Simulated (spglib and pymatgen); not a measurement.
**La$_{5}$FePb$_{3}$: one structure**

```
La5FePb3
1.0
    9.67475     0.00000     0.00000
   -4.83737     8.37858     0.00000
    0.00000     0.00000     7.17816
La Fe Pb
10 2 6
Direct
  0.76939   0.00000   0.25000
  0.23061   0.00000   0.75000
  0.76939   0.76939   0.75000
  0.23061   0.23061   0.25000
  0.00000   0.76939   0.25000
  0.00000   0.23061   0.75000
  0.33333   0.66667   0.50000
  0.66667   0.33333   0.50000
  0.66667   0.33333   0.00000
  0.33333   0.66667   0.00000
  0.00000   0.00000   0.50000
  0.00000   0.00000   0.00000
  0.40230   0.00000   0.25000
  0.59770   0.00000   0.75000
  0.40230   0.40230   0.75000
  0.59770   0.59770   0.25000
  0.00000   0.40230   0.25000
  0.00000   0.59770   0.75000
```

Compute the reciprocal basis b1, b2, b3 (a_i·b_j = 2π δ_ij).

rows in 1/Å:
```
0.6494  0.3750  0.0000
0.0000  0.7499  0.0000
0.0000  0.0000  0.8753
```

Zone volume 0.4263 Å⁻³.

How many irreducible k-points remain of a Γ-centred 4×4×5 mesh, with time reversal?

12 of 80.

Structure: Materials Project mp-1188583, relaxed with DFT. By spglib and pymatgen, symprec 0.01 Å.
